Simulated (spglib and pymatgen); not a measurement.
The cell below is in an arbitrary setting: basis, origin, orientation and order of atoms are not standard.

```xyz
29
Lattice="-5.8045 9.5610 6.0545 4.1818 -6.0333 0.1779 2.6616 6.2297 -2.8332" Properties=species:S:1:pos:R:3 pbc="T T T"
B      2.4275     3.3259     1.9213
B      0.1750     6.5757     1.8254
B      5.2308    -1.3578    -1.3536
B      1.5447    -1.4636     0.0766
B      3.7972    -4.7134     0.1724
B     -1.2586     3.2201     3.3515
Ni     0.7650     3.0961     3.0888
Ni    -0.0629    10.5552     1.5068
Ni     1.3166     1.8971     0.9704
Ni     1.7510    -2.1523     1.9904
Ni     0.7999     6.0653    -0.0530
Ni    -0.3061     8.2710     0.7110
Ni    -2.5973     8.3271     4.9635
Ni    -1.1759     6.2764     5.0240
Ni    -3.5020     6.2097     5.9265
Ni     2.6556    -0.0348     1.0274
Ni    -0.6563     5.1469     3.0283
Ni     2.7580     5.8544    -1.7243
Ni    -1.0095     1.8303     1.8729
Ni    -3.2897    13.1312     3.5344
Ni     1.6697     5.2136     2.1258
Ni    -1.0658     9.9226     3.6290
Ni     1.8951     7.7304     1.5901
Ni     2.2213     4.0146     0.0074
Ni    -4.7051     9.8182     5.0411
Ni    -1.3090     7.6384     2.8333
Ni    -0.1048     3.9478     0.9100
Ti     0.9150     0.2556     3.2653
Ti     3.0572     1.6067    -1.2675
```

Determine the space group and list the independent atoms.

Cubic, point group m-3m, Pearson symbol cF116; the primitive cell holds 29 atoms. Sites, in one of the equivalent choices of origin:

Space group Fm-3m (No. 225); a = b = c = 10.3846 Å, α = β = γ = 90.00°

```tsv
atom	site	symmetry	x	y	z
Ti	8c	-43m	0.2500	0.2500	0.2500
Ni	4a	m-3m	0.0000	0.0000	0.0000
Ni	32f	.3m	0.3830	0.3830	0.3830
Ni	48h	m.m2	0.0000	0.1700	0.1700
B	24e	4m.m	0.0000	0.0000	0.2693
```

Coordinates from mp-1193180 of the Materials Project (computed, not measured). Worked out with spglib and pymatgen to 0.01 Å.
